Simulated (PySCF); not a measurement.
Gas-phase reaction: 2 AlClF2 + F2 → Al2F6 + Cl2

Energies from PySCF (xtb for GFN2), thermal terms from the rigid-rotor harmonic-oscillator model, ideal gas at 1 bar. 'Table' is the NASA 1993 thermochemical table (part measured, part estimated). After a fit of one offset per element over all species, the range-separated, M06-2X, PBE0/def2-QZVP and CCSD(T)/def2-TZVPP enthalpies, where run, lie to one side of the table for Al2F6 (+36 kJ/mol): a fault of the table's entry, another state or a shared error of the levels is possible; this was not checked at source. S°(298 K) at PBE0/def2-TZVP differs from the NASA 1993 table for Al2F6 (+7 J/mol/K); whether the harmonic model or the table's entry is off was not settled. † marks an energy on the PBE0/def2-TZVP geometry and frequencies; other levels use their own. All species are closed-shell singlets. B3LYP is the form with VWN-RPA correlation. The harmonic model lacks anharmonicity and excited electronic states, which grow with temperature; levels with a mode under 35 cm⁻¹ are left out. Soft modes under 120 cm⁻¹ make the harmonic entropy rough for Al2F6. The table's entry may be an old estimate for AlClF2, Al2F6 (not checked at source).

```
level             ΔH°(298 K), kJ  minus table  ΔG°(1200 K), kJ
----------------  --------------  -----------  ---------------
table                     -635.3            -           -417.8
B3LYP/def2-TZVP†          -587.4         47.9           -378.6
GFN2-xTB                  -517.2        118.1           -322.1
PBE0/def2-SVP†            -594.2         41.1           -385.4
PBE0/def2-TZVP            -587.1         48.2           -378.3
LDA/def2-TZVP†            -623.1         12.2           -414.3
```
